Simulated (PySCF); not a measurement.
Gas-phase reaction: CrO2F2 + 2 HO2 ⇌ CrO3 + O3 + 2 HF

Method: PySCF energies plus ideal-gas RRHO corrections (1 bar). S°(298 K) at PBE0/def2-TZVP differs from the NASA 1993 table for CrO3 (+11 J/mol/K); whether the harmonic model or the table's entry is off was not settled. † marks an energy on the PBE0/def2-TZVP geometry and frequencies; other levels use their own. CCSD(T) freezes the core. 6-31G* has spherical d functions here. Open shells (unrestricted): HO2 (multiplicity 2); the rest are closed-shell singlets. CCSD(T) isn't extrapolated to the basis-set limit; its ΔH°(298 K) is 145.7 kJ in def2-SVP and 135.2 kJ in def2-TZVPP. The harmonic model lacks anharmonicity and excited electronic states, which grow with temperature; levels with a mode under 35 cm⁻¹ are left out. Strong static correlation: CrO3, O3. Warning, large T1 diagnostic: CrO2F2, CrO3, O3 (CCSD(T)/def2-SVP†).

ΔH° and ΔS° at 298 K: CCSD(T)/def2-SVP† 146 kJ, 102 J/K; HF/6-31G* 490 kJ, 108 J/K; M06-2X/def2-TZVP† 215 kJ, 102 J/K; PBE/def2-TZVP† 158 kJ, 102 J/K; PBE0/def2-QZVP† 209 kJ, 102 J/K; PBE0/def2-TZVP 209 kJ, 102 J/K.

Q: With the heat capacities included, give log10 K (1 bar) at 600, 800, 1200, 1600, 2500 K from CCSD(T)/def2-SVP†, HF/6-31G*, M06-2X/def2-TZVP†, PBE/def2-TZVP†, PBE0/def2-QZVP†, PBE0/def2-TZVP.

A: 
| T (K) | CCSD(T)/def2-SVP† | HF/6-31G* | M06-2X/def2-TZVP† | PBE/def2-TZVP† | PBE0/def2-QZVP† | PBE0/def2-TZVP |
|---|---|---|---|---|---|---|
| 600 | -7.3 | -36.9 | -13.3 | -8.3 | -12.8 | -12.8 |
| 800 | -4.1 | -26.2 | -8.6 | -4.9 | -8.2 | -8.2 |
| 1200 | -0.9 | -15.5 | -3.9 | -1.4 | -3.7 | -3.6 |
| 1600 | 0.7 | -10.2 | -1.6 | 0.3 | -1.4 | -1.4 |
| 2500 | 2.3 | -4.5 | 0.9 | 2.0 | 1.0 | 1.0 |
